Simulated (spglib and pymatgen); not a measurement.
**Tb in R-3m**

```cif
data_Tb9
_chemical_formula_sum 'Tb9'
_space_group_name_H-M_alt 'R-3m :H'
_space_group_IT_number 166
_space_group_name_Hall '-R 3 2"'
_cell_length_a 3.60710
_cell_length_b 3.60710
_cell_length_c 25.76433
_cell_angle_alpha 90.000
_cell_angle_beta 90.000
_cell_angle_gamma 120.000
loop_
_atom_site_label
_atom_site_type_symbol
_atom_site_symmetry_multiplicity
_atom_site_Wyckoff_symbol
_atom_site_fract_x
_atom_site_fract_y
_atom_site_fract_z
_atom_site_occupancy
Tb1 Tb 3 a 0.00000 0.00000 0.00000 1
Tb2 Tb 6 c 0.00000 0.00000 0.22183 1
```

Task: Do the factor-group analysis of the Γ-point phonons.

Result: Point group -3m, 3 atoms in the primitive cell, 9 modes. Γ = A1g + Eg + 2A2u + 2Eu. Acoustic: A2u + Eu. IR active: A2u + Eu. Raman active: A1g + Eg. Silent: none. (Labels as in phonopy's character tables, standard setting.)

Coordinates from mp-11698 of the Materials Project (computed, not measured). Analysis: spglib and pymatgen, 0.01 Å.
